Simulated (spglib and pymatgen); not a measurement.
**DyGeRh in Pnma**

Space group Pnma (No. 62); a = 6.912 Å, b = 4.299 Å, c = 7.505 Å, α = β = γ = 90.00°

```
atom  site  symmetry       x       y       z
----  ----  --------  ------  ------  ------
Dy      4c       .m.  0.4994  0.2500  0.3041
Ge      4c       .m.  0.2101  0.2500  0.6050
Rh      4c       .m.  0.1550  0.7500  0.4324
```

Task: Generate every atomic position in the conventional cell.

Result: 12 atoms, in fractional coordinates:

```json
[
 {"atom": "Dy", "x": "0.0006", "y": "0.7500", "z": "0.8041"},
 {"atom": "Dy", "x": "0.4994", "y": "0.2500", "z": "0.3041"},
 {"atom": "Dy", "x": "0.5006", "y": "0.7500", "z": "0.6959"},
 {"atom": "Dy", "x": "0.9994", "y": "0.2500", "z": "0.1959"},
 {"atom": "Ge", "x": "0.2101", "y": "0.2500", "z": "0.6050"},
 {"atom": "Ge", "x": "0.2899", "y": "0.7500", "z": "0.1050"},
 {"atom": "Ge", "x": "0.7101", "y": "0.2500", "z": "0.8950"},
 {"atom": "Ge", "x": "0.7899", "y": "0.7500", "z": "0.3950"},
 {"atom": "Rh", "x": "0.1550", "y": "0.7500", "z": "0.4324"},
 {"atom": "Rh", "x": "0.3450", "y": "0.2500", "z": "0.9324"},
 {"atom": "Rh", "x": "0.6550", "y": "0.7500", "z": "0.0676"},
 {"atom": "Rh", "x": "0.8450", "y": "0.2500", "z": "0.5676"}
]
```

Structure: Materials Project mp-9529, relaxed with DFT. Analysis: spglib and pymatgen, 0.01 Å.
